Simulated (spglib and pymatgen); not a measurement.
Film: TmIn5Rh, P4/mmm (No. 123), a = b = 4.6235 Å, c = 7.3787 Å, α = β = γ = 90.00°.

Substrate: Cu, Fm-3m (No. 225), a = b = c = 3.5774 Å, α = β = γ = 90.00°; face (001).

Problem. Find a small coincidence cell for low-index faces of TmIn5Rh on Cu (001), and its misfit.

Solution. One answer among several that fit: lattice matching after Zur and McGill, cells up to 250 Å², about 3 % in length and 1 % in angle, strain as put on the film; geometry alone, chemistry at the interface ignored.

```
film face  film meshes  substrate meshes  area (Å²)  side 1 (Å)  side 2 (Å)  angle (°)  strain 1 (%)  strain 2 (%)
---------  -----------  ----------------  ---------  ----------  ----------  ---------  ------------  ------------
(001)                4                13       83.2        9.12        9.12       90.0          -1.4          -1.4
(100)                5                27      172.8        7.59       22.77       90.0          +2.8          -1.5
(110)                5                39      249.6        7.59       32.89       90.0          +2.8          +0.6
(101)                5                31      198.4       12.65       16.20       75.5          -0.4          -1.1
```

Cu: Structure: Materials Project mp-30, relaxed with DFT.

The structure is the DFT-relaxed one (GGA, GGA+U or r2SCAN) of Materials Project entry mp-1206161. By spglib and pymatgen, symprec 0.01 Å.
